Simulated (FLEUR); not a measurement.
# Collinear magnetic orders of NdTl with FLEUR

Wanted: the moments of NdTl and the energy of each order that was tried.

Program: FLEUR MaX-R8.1. Level of theory: PBE with U = 6 eV on Nd f; all-electron FLAPW, Dirac cores, scalar-relativistic bands. Results are calculated unless marked as measured.

Report form: the programs' logs are mostly left out.

## Step 1: Set-up

The structure is cubic, space group Pm-3m (No. 221). The conventional cell has a = 3.848 Å, b = 3.848 Å, c = 3.848 Å, α = 90.00°, β = 90.00°, γ = 90.00°. Nd has 8 Tl at 3.33 Å nearest. Tl has 8 Nd at 3.33 Å nearest. Farther neighbours are not listed.

## Step 2: Run 1 (ferro +)

The parallel start is the test of whether parallel moments hold. A Hubbard U acts on the open shell, since semilocal functionals spread its electrons too much.

The file n_mmp_mat seeds the f occupations with whole cubic orbitals by Hund's first rule, so that the U acts from the first pass. inpgen writes inp.xml from crystal.txt; cutoffs, mixing, functional, smearing and local orbitals are then set in the file. The k list default-1 (kpts.xml, not shown) is a Γ-centred 6×6×6 mesh; where the ranks do not divide the number of points, some are split in two of half the weight.

File inp.xml:

```
<?xml version="1.0" encoding="UTF-8" standalone="no"?>
<fleurInput fleurInputVersion="0.39">
   <comment>
      NdTl
   </comment>
   <calculationSetup>
      <cutoffs Kmax="3.6" Gmax="10.8" GmaxXC="10.8" numbands="0"/>
      <scfLoop itmax="130" minDistance="0.0001" maxIterBroyd="15" imix="Anderson" alpha="0.05" precondParam="0.0" spinf="2.0" sdNocoIR="T"/>
      <coreElectrons ctail="T" frcor="F" kcrel="0" coretail_lmax="0"/>
      <xcFunctional name="pbe" relativisticCorrections="F"/>
      <magnetism jspins="2"/>
      <soc l_soc="F" theta="0.0" phi="0.0" spav="F"/>
      <expertModes spex="0" secvar="F"/>
      <geometryOptimization l_f="F" forcealpha="1.0" forcemix="BFGS" epsdisp="0.00001" epsforce="0.00001"/>
      <ldaU l_linMix="F" mixParam="0.05" spinf="1.0"/>
   </calculationSetup>
   <cell>
      <bzIntegration valenceElectrons="27.0" mode="hist" fermiSmearingEnergy="0.00293995">
         <kPointListSelection listName="default-1"/>
         <xi:include xmlns:xi="http://www.w3.org/2001/XInclude" href="kpts.xml"> </xi:include>
      </bzIntegration>
      <xi:include xmlns:xi="http://www.w3.org/2001/XInclude" href="sym.xml"> </xi:include>
      <bulkLattice scale="1.0">
         <bravaisMatrix>
            <row-1>    7.2716661274607990     0.0000000000000000     0.0000000000000000</row-1>
            <row-2>    0.0000000000000000     7.2716661274607990     0.0000000000000000</row-2>
            <row-3>    0.0000000000000000     0.0000000000000000     7.2716661274607990</row-3>
         </bravaisMatrix>
      </bulkLattice>
   </cell>
   <atomSpecies>
      <species name="Neodymium 3.000" element="Nd" atomicNumber="60">
         <mtSphere radius="2.8" gridPoints="925" logIncrement="0.014"/>
         <atomicCutoffs lmax="10" lnonsphr="8"/>
         <electronConfig flipSpins="F">
            <coreConfig>(1s1/2) (2s1/2) (2p1/2) (2p3/2) (3s1/2) (3p1/2) (3p3/2) (4s1/2) (3d3/2) (3d5/2) (4p1/2) (4p3/2) (4d3/2) (4d5/2)</coreConfig>
            <valenceConfig>(5s1/2) (5p1/2) (5p3/2) (6s1/2) (4f5/2) (4f7/2)</valenceConfig>
            <stateOccupation state="(4f5/2)" spinUp="1.2142857142857" spinDown="0.5"/>
            <stateOccupation state="(4f7/2)" spinUp="2.2857142857143" spinDown="0.0"/>
         </electronConfig>
         <energyParameters s="6" p="6" d="5" f="4"/>
         <ldaU l="3" U="6.0" J="0.0" l_amf="F"/>
         <lo type="SCLO" l="0" n="5" eDeriv="0"/>
         <lo type="SCLO" l="1" n="5" eDeriv="0"/>
      </species>
      <species name="Thallium (Tl)" element="Tl" atomicNumber="81">
         <mtSphere radius="2.8" gridPoints="925" logIncrement="0.015"/>
         <atomicCutoffs lmax="10" lnonsphr="8"/>
         <electronConfig flipSpins="F">
            <coreConfig>(1s1/2) (2s1/2) (2p1/2) (2p3/2) (3s1/2) (3p1/2) (3p3/2) (4s1/2) (3d3/2) (3d5/2) (4p1/2) (4p3/2) (5s1/2) (4d3/2) (4d5/2) (4f5/2) (4f7/2) (5p1/2) (5p3/2)</coreConfig>
            <valenceConfig>(6s1/2) (5d3/2) (5d5/2) (6p1/2) (6p3/2)</valenceConfig>
            <stateOccupation state="(6p1/2)" spinUp="0.166667" spinDown="0.166667"/>
            <stateOccupation state="(6p3/2)" spinUp="0.333333" spinDown="0.333333"/>
         </electronConfig>
         <energyParameters s="6" p="6" d="6" f="5"/>
         <lo type="SCLO" l="2" n="5" eDeriv="0"/>
      </species>
   </atomSpecies>
   <atomGroups>
      <atomGroup species="Neodymium 3.000">
         <relPos label="                   1">.0000000000 .0000000000 .0000000000</relPos>
         <force calculate="T" relaxXYZ="TTT"/>
      </atomGroup>
      <atomGroup species="Thallium (Tl)">
         <relPos label="                   2">1.000/2.000 1.000/2.000 1.000/2.000</relPos>
         <force calculate="T" relaxXYZ="TTT"/>
      </atomGroup>
   </atomGroups>
   <output dos="F" band="F" slice="F">
      <bandDOS minEnergy="-.5*Htr" maxEnergy="0.5*Htr" sigma="0.015" storeEVData="T"/>
      <plotting iplot="0" polar="F">
         <plot TwoD="T" vec1="  1.0  0.0  0.0" vec2="  0.0  1.0  0.0" vec3="  0.0  0.0  1.0" zero="  0.0  0.0  0.0" file="plot"/>
      </plotting>
      <moessbauerParams electricFieldGradient="F" isomerShift="F" coreHyperfine="F" valenceHyperfine="F"/>
   </output>
</fleurInput>
```

File crystal.txt:

```
NdTl
&input film=F cartesian=F /
3.84800000000  0.00000000000  0.00000000000
0.00000000000  3.84800000000  0.00000000000
0.00000000000  0.00000000000  3.84800000000
1.8897261246
1.0 1.0 1.0

2
60 0.00000000000  0.00000000000  0.00000000000 : 3.000
81 0.50000000000  0.50000000000  0.50000000000

&kpt div1=6 div2=6 div3=6 gamma=T /
```

The run is started by

```
> OMP_NUM_THREADS=1 inpgen -f crystal.txt > inpgen.log  # inp.xml is then edited as shown
> OMP_NUM_THREADS=1 mpirun -n 4 fleur_MPI > fleur.log
```

Run time: 18 s. Hardware: 4 MPI ranks of Intel Xeon 6975P-C (Granite Rapids), shared host; peak memory 0.28 GiB.

This step gave:

```
free energy                                                       : -814137.0293 eV
program's band gap on this mesh (in a metal only a level spacing) : 0.001337 eV
magnetization                                                     : 3.304 μB
final state                                                       : ferromagnetic
largest moment                                                    : 3.145 μB
```

After 29 cycles the largest moment stands at 3.15 μB.

## Step 3: Order 2, typed as antiferro q=(0,0,1/2) +-

An opposed order shows whether neighbours prefer unlike signs.

This order needs a doubled cell of 4 atoms. The mesh is halved along the doubled vector, so that both cells sample the same points. The k list default-1 (kpts.xml, not shown) is a Γ-centred 6×6×3 mesh.

inp.xml, as its differences from that of step 2:

```diff
@@ -17,3 +17,3 @@
    <cell>
-      <bzIntegration valenceElectrons="27.0" mode="hist" fermiSmearingEnergy="0.00293995">
+      <bzIntegration valenceElectrons="54.0" mode="hist" fermiSmearingEnergy="0.00293995">
          <kPointListSelection listName="default-1"/>
@@ -26,3 +26,3 @@
             <row-2>    0.0000000000000000     7.2716661274607990     0.0000000000000000</row-2>
-            <row-3>    0.0000000000000000     0.0000000000000000     7.2716661274607990</row-3>
+            <row-3>    0.0000000000000000     0.0000000000000000    14.5433322549215980</row-3>
          </bravaisMatrix>
@@ -39,2 +39,16 @@
             <stateOccupation state="(4f7/2)" spinUp="2.2857142857143" spinDown="0.0"/>
+         </electronConfig>
+         <energyParameters s="6" p="6" d="5" f="4"/>
+         <ldaU l="3" U="6.0" J="0.0" l_amf="F"/>
+         <lo type="SCLO" l="0" n="5" eDeriv="0"/>
+         <lo type="SCLO" l="1" n="5" eDeriv="0"/>
+      </species>
+      <species name="Neodymium -3.000" element="Nd" atomicNumber="60">
+         <mtSphere radius="2.8" gridPoints="925" logIncrement="0.014"/>
+         <atomicCutoffs lmax="10" lnonsphr="8"/>
+         <electronConfig flipSpins="F">
+            <coreConfig>(1s1/2) (2s1/2) (2p1/2) (2p3/2) (3s1/2) (3p1/2) (3p3/2) (4s1/2) (3d3/2) (3d5/2) (4p1/2) (4p3/2) (4d3/2) (4d5/2)</coreConfig>
+            <valenceConfig>(5s1/2) (5p1/2) (5p3/2) (6s1/2) (4f5/2) (4f7/2)</valenceConfig>
+            <stateOccupation state="(4f5/2)" spinUp="0.5" spinDown="1.2142857142857"/>
+            <stateOccupation state="(4f7/2)" spinUp="0.0" spinDown="2.2857142857143"/>
          </electronConfig>
@@ -63,4 +77,9 @@
       </atomGroup>
+      <atomGroup species="Neodymium -3.000">
+         <relPos label="                   2">.0000000000 .0000000000 1.000/2.000</relPos>
+         <force calculate="T" relaxXYZ="TTT"/>
+      </atomGroup>
       <atomGroup species="Thallium (Tl)">
-         <relPos label="                   2">1.000/2.000 1.000/2.000 1.000/2.000</relPos>
+         <relPos label="                   3">1.000/2.000 1.000/2.000 1.000/4.000</relPos>
+         <relPos label="                   4">1.000/2.000 1.000/2.000 -1.000/4.000</relPos>
          <force calculate="T" relaxXYZ="TTT"/>
```

File crystal.txt:

```
NdTl
&input film=F cartesian=F /
3.84800000000  0.00000000000  0.00000000000
0.00000000000  3.84800000000  0.00000000000
0.00000000000  0.00000000000  7.69600000000
1.8897261246
1.0 1.0 1.0

4
60 0.00000000000  0.00000000000  0.00000000000 : 3.000
60 0.00000000000  0.00000000000  0.50000000000 : -3.000
81 0.50000000000  0.50000000000  0.25000000000
81 0.50000000000  0.50000000000  0.75000000000

&kpt div1=6 div2=6 div3=3 gamma=T /
```

Wall time 53 s (4 MPI ranks); peak memory 0.39 GiB.

Spin moment in the muffin-tin sphere by atom:

```tsv
atom	spin moment in the muffin-tin sphere (μB)
Nd1	3.19
Nd2	-3.19
Tl3	0.00
Tl4	0.00
```

This step gave:

* free energy: -1628274.0712 eV
* program's band gap on this mesh (in a metal only a level spacing): 1.95e-6 eV
* magnetization: 0 μB
* final state: antiferromagnetic

It lies 6.34 meV a seeded atom under the first start, and its largest moment is 3.19 μB against 3.15 μB.

## Step 4: Order 3, typed as antiferro q=(1/2,1/2,1/2) +-

Reversing part of the moments tests the sign of the couplings between them.

The cell is doubled to 4 atoms to hold this order. The mesh is halved along the doubled vector, so that both cells sample the same points. The k list default-1 (kpts.xml, not shown) is a Γ-centred 3×6×6 mesh.

inp.xml, as its differences from that of step 3:

```diff
@@ -24,5 +24,5 @@
          <bravaisMatrix>
-            <row-1>    7.2716661274607990     0.0000000000000000     0.0000000000000000</row-1>
-            <row-2>    0.0000000000000000     7.2716661274607990     0.0000000000000000</row-2>
-            <row-3>    0.0000000000000000     0.0000000000000000    14.5433322549215980</row-3>
+            <row-1>   14.5433322549215980     0.0000000000000000     0.0000000000000000</row-1>
+            <row-2>    7.2716661274607990     7.2716661274607990     0.0000000000000000</row-2>
+            <row-3>    7.2716661274607990     0.0000000000000000     7.2716661274607990</row-3>
          </bravaisMatrix>
@@ -78,3 +78,3 @@
       <atomGroup species="Neodymium -3.000">
-         <relPos label="                   2">.0000000000 .0000000000 1.000/2.000</relPos>
+         <relPos label="                   2">1.000/2.000 .0000000000 .0000000000</relPos>
          <force calculate="T" relaxXYZ="TTT"/>
@@ -82,4 +82,4 @@
       <atomGroup species="Thallium (Tl)">
-         <relPos label="                   3">1.000/2.000 1.000/2.000 1.000/4.000</relPos>
-         <relPos label="                   4">1.000/2.000 1.000/2.000 -1.000/4.000</relPos>
+         <relPos label="                   3">-1.000/4.000 1.000/2.000 1.000/2.000</relPos>
+         <relPos label="                   4">1.000/4.000 1.000/2.000 1.000/2.000</relPos>
          <force calculate="T" relaxXYZ="TTT"/>
```

File crystal.txt:

```
NdTl
&input film=F cartesian=F /
7.69600000000  0.00000000000  0.00000000000
3.84800000000  3.84800000000  0.00000000000
3.84800000000  0.00000000000  3.84800000000
1.8897261246
1.0 1.0 1.0

4
60 0.00000000000  0.00000000000  0.00000000000 : 3.000
60 0.50000000000  0.00000000000  0.00000000000 : -3.000
81 0.75000000000  0.50000000000  0.50000000000
81 0.25000000000  0.50000000000  0.50000000000

&kpt div1=3 div2=6 div3=6 gamma=T /
```

Elapsed: 55 s, on 4 MPI ranks; peak memory 0.39 GiB.

Spin moment in the muffin-tin sphere by atom:

```tsv
atom	spin moment in the muffin-tin sphere (μB)
Nd1	3.08
Nd2	-3.08
Tl3	0.00
Tl4	0.00
```

Read from the output:

```yaml
free_energy: -1628274.0439 eV
program_s_band_gap_on_this_mesh_in_a_metal_only_a_level_spacing: 1.66e-5 eV
magnetization: 0 μB
final_state: antiferromagnetic
```

It lies 7.33 meV a seeded atom over the first start, and its largest moment is 3.08 μB against 3.15 μB.

## Step 5: Ranking

Free energies are divided by the number of seeded atoms, so that cells of unlike size compare. Wavevectors q in the names are fractions of the primitive cell's reciprocal vectors.

Orders:

```tsv
start	final state	typed order kept	energy over the lowest (meV a seeded atom)	largest sphere moment (μB)	net moment (μB a primitive cell)	mesh matched	CPU time (s)
ferro +	ferromagnetic	yes	6.34	3.145	3.304	yes	72.83
antiferro q=(0,0,1/2) +-	antiferromagnetic	yes	0	3.187	0	yes	209
antiferro q=(1/2,1/2,1/2) +-	antiferromagnetic	yes	13.67	3.08	0	yes	217.5
```

## Step 6: Spin–orbit coupling, moments along [001]

Spin–orbit coupling ties the spins to the lattice and lets orbital moments form.

A new self-consistent run of the start antiferro q=(0,0,1/2) +-, with the moments along z. Here n_mmp_mat seeds f states of whole m by Hund's three rules. The k list default-1 (kpts.xml, not shown) is a Γ-centred 6×6×3 mesh.

inp.xml, as its differences from that of step 2:

```diff
@@ -6,3 +6,3 @@
    <calculationSetup>
-      <cutoffs Kmax="3.6" Gmax="10.8" GmaxXC="10.8" numbands="0"/>
+      <cutoffs Kmax="3.6" Gmax="10.8" GmaxXC="10.8" numbands="134"/>
       <scfLoop itmax="130" minDistance="0.0001" maxIterBroyd="15" imix="Anderson" alpha="0.05" precondParam="0.0" spinf="2.0" sdNocoIR="T"/>
@@ -11,3 +11,3 @@
       <magnetism jspins="2"/>
-      <soc l_soc="F" theta="0.0" phi="0.0" spav="F"/>
+      <soc l_soc="T" theta="0.0" phi="0.0" spav="F"/>
       <expertModes spex="0" secvar="F"/>
@@ -17,3 +17,3 @@
    <cell>
-      <bzIntegration valenceElectrons="27.0" mode="hist" fermiSmearingEnergy="0.00293995">
+      <bzIntegration valenceElectrons="54.0" mode="hist" fermiSmearingEnergy="0.00293995">
          <kPointListSelection listName="default-1"/>
@@ -26,3 +26,3 @@
             <row-2>    0.0000000000000000     7.2716661274607990     0.0000000000000000</row-2>
-            <row-3>    0.0000000000000000     0.0000000000000000     7.2716661274607990</row-3>
+            <row-3>    0.0000000000000000     0.0000000000000000    14.5433322549215980</row-3>
          </bravaisMatrix>
@@ -39,2 +39,16 @@
             <stateOccupation state="(4f7/2)" spinUp="2.2857142857143" spinDown="0.0"/>
+         </electronConfig>
+         <energyParameters s="6" p="6" d="5" f="4"/>
+         <ldaU l="3" U="6.0" J="0.0" l_amf="F"/>
+         <lo type="SCLO" l="0" n="5" eDeriv="0"/>
+         <lo type="SCLO" l="1" n="5" eDeriv="0"/>
+      </species>
+      <species name="Neodymium -3.000" element="Nd" atomicNumber="60">
+         <mtSphere radius="2.8" gridPoints="925" logIncrement="0.014"/>
+         <atomicCutoffs lmax="10" lnonsphr="8"/>
+         <electronConfig flipSpins="F">
+            <coreConfig>(1s1/2) (2s1/2) (2p1/2) (2p3/2) (3s1/2) (3p1/2) (3p3/2) (4s1/2) (3d3/2) (3d5/2) (4p1/2) (4p3/2) (4d3/2) (4d5/2)</coreConfig>
+            <valenceConfig>(5s1/2) (5p1/2) (5p3/2) (6s1/2) (4f5/2) (4f7/2)</valenceConfig>
+            <stateOccupation state="(4f5/2)" spinUp="0.5" spinDown="1.2142857142857"/>
+            <stateOccupation state="(4f7/2)" spinUp="0.0" spinDown="2.2857142857143"/>
          </electronConfig>
@@ -63,4 +77,9 @@
       </atomGroup>
+      <atomGroup species="Neodymium -3.000">
+         <relPos label="                   2">.0000000000 .0000000000 1.000/2.000</relPos>
+         <force calculate="T" relaxXYZ="TTT"/>
+      </atomGroup>
       <atomGroup species="Thallium (Tl)">
-         <relPos label="                   2">1.000/2.000 1.000/2.000 1.000/2.000</relPos>
+         <relPos label="                   3">1.000/2.000 1.000/2.000 1.000/4.000</relPos>
+         <relPos label="                   4">1.000/2.000 1.000/2.000 -1.000/4.000</relPos>
          <force calculate="T" relaxXYZ="TTT"/>
```

File crystal.txt:

```
NdTl
&input film=F cartesian=F /
3.84800000000  0.00000000000  0.00000000000
0.00000000000  3.84800000000  0.00000000000
0.00000000000  0.00000000000  7.69600000000
1.8897261246
1.0 1.0 1.0

4
60 0.00000000000  0.00000000000  0.00000000000 : 3.000
60 0.00000000000  0.00000000000  0.50000000000 : -3.000
81 0.50000000000  0.50000000000  0.25000000000
81 0.50000000000  0.50000000000  0.75000000000

&soc 0.0000000 0.0000000 /
&kpt div1=6 div2=6 div3=3 gamma=T /
```

Elapsed: 13 min, on 4 MPI ranks; peak memory 0.56 GiB.

The run stopped without converging, so none of its numbers is a property of the system.

After 130 cycles the density distance stands at 0.015 me/bohr³, still falling.

## Step 7: Outcome

| Property | Result |
| --- | --- |
| lowest state found | antiferromagnetic (typed antiferro q=(0,0,1/2) +-) |
| largest site spin moment | 3.19 μB |
| next finished state | ferromagnetic, 6.34 meV a seeded atom higher |

What this shows: The lowest state found is antiferromagnetic, reached from the start antiferro q=(0,0,1/2) +-, with moments up to 3.19 μB. The next finished state costs 6.3 meV a seeded atom. The self-consistent run with spin–orbit coupling gave no result. Only 3 starts were tried; other patterns of signs, canted and longer-period orders were not. Open f shells have many stationary orbital fillings, so the state need not be the lowest, and spin-only moments miss the orbital part.

[Logs and program files are shortened in this print: banners, set-up blocks, solver, clock and traceback lines can be left out without a mark of their own.]

[Logs are printed without paths, hosts, clocks, repeated set-up lines and the standing remarks that a program may print on its own settings, such as how far it seeks lower states.]

[Hosts, paths, dates, database ids (printed as entryN), source tags and the programs' standing remarks are cut or masked in the printed files.]

[Where a cell is said to come from a database of computed structures, the database is the Materials Project.]
